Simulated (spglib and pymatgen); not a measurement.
Total pair distribution g(r) of the ideal crystal, all pairs weighted alike, broadened by a Gaussian of σ = 0.08 Å:

(r (Å), g(r)): (2.1, 0.00); (2.2, 0.10); (2.3, 0.87); (2.4, 3.15); (2.5, 3.36); (2.6, 0.83); (2.7, 0.05); (2.8, 0.09); (2.9, 0.74); (3.0, 1.32); (3.1, 1.82); (3.2, 4.12); (3.3, 2.63); (3.4, 0.37); (3.5, 0.02); (3.6, 0.12); (3.7, 0.39); (3.8, 0.48); (3.9, 0.73); (4.0, 0.55); (4.1, 1.13); (4.2, 2.77); (4.3, 1.54); (4.4, 0.18); (4.5, 0.00); (4.6, 0.01); (4.7, 0.23); (4.8, 1.53); (4.9, 2.42); (5.0, 0.89); (5.1, 0.11); (5.2, 0.51); (5.3, 1.52); (5.4, 0.96); (5.5, 0.32); (5.6, 0.98); (5.7, 1.95); (5.8, 1.66); (5.9, 1.76); (6.0, 1.91)

Q: To which candidate does the pair distribution belong?
A) Yb(SiAu)2, I4/mmm (No. 139), a = b = 4.3682 Å, c = 10.0106 Å, α = β = γ = 90.00°
B) Yb(FeSi)2, I4/mmm (No. 139), a = b = 3.9793 Å, c = 9.4855 Å, α = β = γ = 90.00°
C) Yb(MnSi)2, I4/mmm (No. 139), a = b = 3.9295 Å, c = 10.3420 Å, α = β = γ = 90.00°
D) Yb(SiPd)2, I4/mmm (No. 139), a = b = 4.2240 Å, c = 9.8191 Å, α = β = γ = 90.00°

A: D, Yb(SiPd)2, I4/mmm (No. 139), a = b = 4.2240 Å, c = 9.8191 Å, α = β = γ = 90.00°

Other candidates: Yb(MnSi)2, DFT-relaxed, Materials Project mp-13398; Yb(FeSi)2, DFT-relaxed, Materials Project mp-2866; Yb(SiAu)2, DFT-relaxed, Materials Project mp-16251.

Structure: Materials Project mp-4633, relaxed with DFT. Analysis: spglib and pymatgen, 0.01 Å.
